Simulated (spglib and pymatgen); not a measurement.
Space group Fm-3m (No. 225); a = 11.6071 Å, b = 11.6071 Å, c = 11.6071 Å, α = 90.00°, β = 90.00°, γ = 90.00°

```
atom  site  symmetry       x       y       z
----  ----  --------  ------  ------  ------
Rb      8c      -43m  0.2500  0.2500  0.2500
Na      4b      m-3m  0.5000  0.5000  0.5000
Ce      4a      m-3m  0.0000  0.0000  0.0000
Br     24e      4m.m  0.0000  0.0000  0.2492
```

Question: List all atoms of the conventional cell.

Answer: 40 atoms, in fractional coordinates:

| atom | x | y | z |
|---|---|---|---|
| Rb | 0.2500 | 0.2500 | 0.2500 |
| Rb | 0.2500 | 0.2500 | 0.7500 |
| Rb | 0.2500 | 0.7500 | 0.2500 |
| Rb | 0.2500 | 0.7500 | 0.7500 |
| Rb | 0.7500 | 0.2500 | 0.2500 |
| Rb | 0.7500 | 0.2500 | 0.7500 |
| Rb | 0.7500 | 0.7500 | 0.2500 |
| Rb | 0.7500 | 0.7500 | 0.7500 |
| Na | 0.0000 | 0.0000 | 0.5000 |
| Na | 0.0000 | 0.5000 | 0.0000 |
| Na | 0.5000 | 0.0000 | 0.0000 |
| Na | 0.5000 | 0.5000 | 0.5000 |
| Ce | 0.0000 | 0.0000 | 0.0000 |
| Ce | 0.0000 | 0.5000 | 0.5000 |
| Ce | 0.5000 | 0.0000 | 0.5000 |
| Ce | 0.5000 | 0.5000 | 0.0000 |
| Br | 0.0000 | 0.0000 | 0.2492 |
| Br | 0.0000 | 0.0000 | 0.7508 |
| Br | 0.0000 | 0.2492 | 0.0000 |
| Br | 0.0000 | 0.2508 | 0.5000 |
| Br | 0.0000 | 0.5000 | 0.2508 |
| Br | 0.0000 | 0.5000 | 0.7492 |
| Br | 0.0000 | 0.7492 | 0.5000 |
| Br | 0.0000 | 0.7508 | 0.0000 |
| Br | 0.2492 | 0.0000 | 0.0000 |
| Br | 0.2492 | 0.5000 | 0.5000 |
| Br | 0.2508 | 0.0000 | 0.5000 |
| Br | 0.2508 | 0.5000 | 0.0000 |
| Br | 0.5000 | 0.0000 | 0.2508 |
| Br | 0.5000 | 0.0000 | 0.7492 |
| Br | 0.5000 | 0.2492 | 0.5000 |
| Br | 0.5000 | 0.2508 | 0.0000 |
| Br | 0.5000 | 0.5000 | 0.2492 |
| Br | 0.5000 | 0.5000 | 0.7508 |
| Br | 0.5000 | 0.7492 | 0.0000 |
| Br | 0.5000 | 0.7508 | 0.5000 |
| Br | 0.7492 | 0.0000 | 0.5000 |
| Br | 0.7492 | 0.5000 | 0.0000 |
| Br | 0.7508 | 0.0000 | 0.0000 |
| Br | 0.7508 | 0.5000 | 0.5000 |

Structure: Materials Project mp-1110742, relaxed with DFT. Worked out with spglib and pymatgen to 0.01 Å.
